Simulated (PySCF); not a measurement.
Cl₅HSi₂. Atoms are numbered in the order given.

```xyz
8

Cl     2.1581    -0.0546    -1.6836
Si     1.2784     0.7224     0.0000
Cl     2.1581    -0.0546     1.6836
Si    -0.9154     0.0072     0.0000
Cl    -0.9546    -2.0336     0.0000
Cl    -1.8724     0.7064     1.6670
Cl    -1.8724     0.7064    -1.6670
H      1.4330     2.1940     0.0000
```
Charge 0, spin multiplicity 1.

Geometry optimised at ωB97X-D3(BJ)/def2-SVP. Other conformers were not sampled.

Calculation: B3LYP/pcSseg-1 (PySCF).

GIAO shieldings, no solvent; atoms listed in one row are averaged. δ = σ(ref) − σ: ³⁵Cl against HCl (σ = 933.3 ppm); ²⁹Si against TMS (σ = 338.7 ppm); ¹H against TMS (σ = 31.68 ppm), references at their B3LYP-D3(BJ)/def2-TZVP geometries, non-relativistic (without spin–orbit terms, shifts of atoms bonded to Cl or Br come out too high).

Problem. Estimate the chemical shifts. (The exact figures need the calculation; the answer reports its results.)

Solution. 
| nucleus | atoms | count | δ (ppm) |
|---|---|---|---|
| ³⁵Cl | Cl6, Cl7 | 2 | 144.6 |
| ³⁵Cl | Cl5 | 1 | 135.0 |
| ³⁵Cl | Cl1, Cl3 | 2 | 45.7 |
| ²⁹Si | Si4 | 1 | 29.3 |
| ²⁹Si | Si2 | 1 | 9.7 |
| ¹H | H8 | 1 | 5.97 |
